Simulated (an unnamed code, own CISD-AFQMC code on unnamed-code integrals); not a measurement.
H2GeO, SMILES `[OH][GeH]` (excited triplet; H–O–Ge–H torsion 101°) (charge 0, multiplicity 3). This triplet is an excited state, 1.89 eV above the relaxed singlet at the level composite: frozen-core CCSD(T) with HF/cc-pVQZ and the correlation energy extrapolated as X^-3 from cc-pVTZ and cc-pVQZ, plus CCSDT(Q) minus CCSD(T) in cc-pVDZ // PBE0-D3(BJ)/def2-TZVP (unnamed code).

Cartesian coordinates (Å):
SMILES: [OH][GeH]
```xyz
4

O     -0.9471     0.0176     0.4306
Ge     0.6515     0.6172    -0.1003
H     -1.5110    -0.2029    -0.3161
H      1.8066    -0.4318    -0.0142
```
Charge 0, spin multiplicity 3.

Frozen-core correlation energies in cc-pVDZ at a geometry from PBE0-D3(BJ)/def2-TZVP, on an HF energy of -2151.30890 Ha (<S^2> = 2.01). Wave-function levels are from the unnamed code, the walk from an own CISD-AFQMC code on the unnamed code integrals (time step 0.005/Ha, trial state from CCSD amplitudes, largest double 0.03).

```json
[
 {"level": "MP2", "correlation energy (mHa)": "-272.5"},
 {"level": "CCSD", "correlation energy (mHa)": "-290.7"},
 {"level": "CCSD(T)", "correlation energy (mHa)": "-298.3"},
 {"level": "CCSDT(Q)", "correlation energy (mHa)": "-299.8"}
]
```

What correlation energy does phaseless AFQMC give, and where does it lie among these levels?

-299.4 ± 0.3 mHa (one standard error). AFQMC minus each level: MP2 -26.8 mHa, CCSD -8.7 mHa, CCSD(T) -1.0 mHa, CCSDT(Q) +0.5 mHa.
